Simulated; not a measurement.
# 1T-MgBrI monolayer in a perpendicular field, part 3 of 3

Wanted: the out-of-plane response of the 1T-MgBrI monolayer. A positive field points along +c.

Plane-wave DFT, PBE-D3(BJ), built-in PAW (set soft_1); PAW set soft_1.

So far. Step 3 (Single point, field 0): The gap is 3.57 eV, with the valence edge 6.18 eV and the conduction edge 2.62 eV under the upper vacuum level. Spin-orbit coupling, left out in this run, matters for the bands of elements this heavy. Step 4 (Atoms held, field 0.1 V/Å): The dipole is 0.0322 e·Å, 0.0367 e·Å from its value without field, and the gap 3.609 eV.

## 5. Atoms held, field -0.1 V/Å

The input, input.yaml:

```yaml
crystal:
  lattice:
    - [3.9933817152, 0.0, 0.0]
    - [-1.9966908576, 3.4583700124, 0.0]
    - [0.0, 0.0, 21.1878031054]
  atoms:
    - { symbol: I, position: [0.6666666667, 0.3333333333, 0.4247726843] }
    - { symbol: Mg, position: [0.0, 0.0, 0.5067581332] }
    - { symbol: Br, position: [0.3333333333, 0.6666666667, 0.5752273157] }
kpoints:
  mp_grid: { grid: [12, 12, 1] }
  band_path:
    path: [[0, 0, 0], [0.5, 0, 0], [0.33333333, 0.33333333, 0], [0, 0, 0]]
    npoints: 16
hamiltonian:
  xc: pbe
  dispersion: d3bj
  pseudopotentials: { kind: paw, paw: { folder: soft_1 } }
scf:
  occupations: { method: fermi_dirac, width: 0.02585 }
  convergence: { dr2_threshold: 1.0e-10 }
efield:
  axis: 3
  dipole_correction: true
  ramp_position: 0.9481
  ramp_width: 0.0949
  amplitude: -0.1
output:
  write_potential: true
  write_density: true
  volumetric_format: npy
```

Command:

```sh
$ dft run input.yaml --threads 2 --pin off --max-ram 3072MiB --backend cpu --events-out ev --progress --plain --runs-dir out
```

Numbers of over 12 decimals in the logs are rounded to 6 here.

Log:

```text
[...]
Crystal: 3 atoms, lattice volume = 292.616 Å³
Basis set: ecut = 420 eV, 5771 PW (Γ)
Bands: 21, of which v1, the nominal top of the filled ones, is band 17 counted from 1 (16 counted from 0)
Symmetry: 6 space group operations
[...]
k-points: 19 of 144 (time reversal used)
[...]
--- Band table (eV; the first three rows and the last of 19) ---
  k-point 0: bands = [... 13 lower, -4.4522, -4.1274, -2.8046, -2.8046, 0.7133, 2.2333, 2.7662, 3.1961]
  k-point 1: bands = [... 13 lower, -4.4943, -4.0761, -3.1261, -2.8637, 0.9559, 2.5341, 2.8318, 3.2393]
  k-point 2: bands = [... 13 lower, -4.6054, -4.0422, -3.8041, -3.0167, 1.4737, 2.7217, 3.0750, 3.3498]
  k-point 18: bands = [... 13 lower, -5.8086, -5.2835, -4.3750, -3.9453, 1.7830, 3.4440, 3.9605, 5.0019]
[key lines of the parts left out:]
SCF converged after 10 iterations
Free energy (F): -12224.442859 eV
Fermi energy:    -1.033257 eV
Dipole field:    D = -0.025451 V/Å  (p = -0.041157 e·Å, saw-weighted, corrected)
```

Run time: 15 s. Hardware: 2 threads of Arm Neoverse V1, shared host; peak memory 0.47 GiB.

The dipole is -0.0412 e·Å, -0.0367 e·Å from its value without field, and the gap 3.518 eV.

## 6. Response, atoms held

This step: plane-wave DFT, PBE-D3(BJ), built-in PAW (set soft_1); response to a field along the normal, atoms held; PAW set soft_1.

The dipoles give the slope, and the difference of two potentials shows where the field is screened.

Numbers from this step:

```yaml
equivalent_conductor_thickness_p_eps_0ae: 4.807 Å
distance_between_the_outer_atoms: 3.188 Å
```

Table of dipole of the cell by applied field:

```
applied field (V/Å)  dipole of the cell (e·Å)
            -0.1000                   -0.0412
             0.0000                  -0.00447
             0.1000                    0.0322
```

Local field over the applied field, running mean. From the potentials at -0.1 and 0.1 V/Å; running mean over 2.5 Å. The local field over applied field by z:

```
z (Å)  local field over applied field
 4.12                           0.999
 4.56                           0.998
 5.00                           0.995
 5.44                           0.988
 5.89                           0.968
 6.33                           0.923
 6.77                           0.837
 7.21                           0.707
 7.65                           0.555
 8.09                           0.398
 8.53                           0.258
 8.98                           0.167
 9.42                           0.151
 9.86                           0.176
10.30                           0.200
10.89                           0.220
11.33                           0.230
11.77                           0.235
12.21                           0.271
12.65                           0.361
13.10                           0.496
13.54                           0.643
13.98                           0.781
14.42                           0.890
14.86                           0.953
15.30                           0.982
15.74                           0.993
16.19                           0.998
16.63                           0.999
17.07                           1.000
```

Electrons, planar mean, per unit field. Induced electron density against z:

z (Å), induced electron density (e/Å³ per V/Å) and a bar from the least value:
```
      4.5    0.00001 ###############
      5.0    0.00002 ###############
      5.5    0.00006 ###############
      6.0    0.00019 ################
      6.5    0.00054 #################
      7.0    0.00138 #####################
      7.5    0.00287 ############################
      8.0    0.00342 ##############################
      8.5    0.00145 #####################
      9.0    0.00071 ##################
      9.5   -0.00036 #############
     10.0   -0.00223 #####
     10.5   -0.00110 ##########
     11.0    0.00129 #####################
     11.5    0.00153 ######################
     12.0   -0.00036 #############
     12.5   -0.00129 #########
     13.0   -0.00331 
     13.5   -0.00280 ##
     14.0   -0.00129 #########
     14.5   -0.00048 #############
     15.0   -0.00016 ##############
     15.5   -0.00005 ###############
     16.0   -0.00001 ###############
     16.5    0.00000 ###############
     17.0    0.00000 ###############
```

The smaller of the gaps on the path and on the k-mesh, counted as 0 under 0.03 eV; in a wide-gap layer a fall can come from a state in the tilted vacuum. The gap by applied field:

```
applied field (V/Å)  gap (eV)
            -0.1000      3.52
             0.0000      3.57
             0.1000      3.61
```

By hand: between -0.1 and 0.1 V/Å the dipole changes by 0.07338 e·Å, a slope of 0.3669 e·Å²/V. A perfect conductor of thickness t has p = ε₀AEt, so t = 180.95 × 0.3669 / 13.811 = 4.81 Å (e/ε₀ = 180.95 V·Å, A in Å²).

The induced dipole is that of a conductor 4.81 Å thick.

## 7. Results

```yaml
gap_without_field: 3.57 eV
ionisation_energy_upper_face: 6.18 eV
electron_affinity_upper_face: 2.62 eV
step_between_the_vacuum_levels: 0.0586 eV
equivalent_conductor_thickness_atoms_held: 4.81 Å
```

What this shows: The induced dipole equals that of a perfect conductor 4.81 Å thick, while the outer atoms lie 3.19 Å apart; an out-of-plane ε follows only once a thickness t is chosen, by 1 − 1/ε = 4.81 Å / t. The two faces differ: the vacuum level above lies 0.06 eV higher than the one below. The gap goes from 3.57 eV to 3.52 eV at -0.1 V/Å. Semilocal functionals give gaps that are too small, and excitons are not included. Spin-orbit coupling is left out, which matters for the bands of elements this heavy.

[Logs are printed without paths, hosts, clocks, repeated set-up lines and the standing remarks that a program may print on its own settings, such as how far it seeks lower states.]

[Hosts, paths, dates, database ids (printed as entryN), source tags and the programs' standing remarks are cut or masked in the printed files.]

[Maps of the electrostatic potential energy from the program leave out the sawtooth potential of an applied field or a dipole correction, so their vacuum need not be flat; planar profiles and work functions include it.]
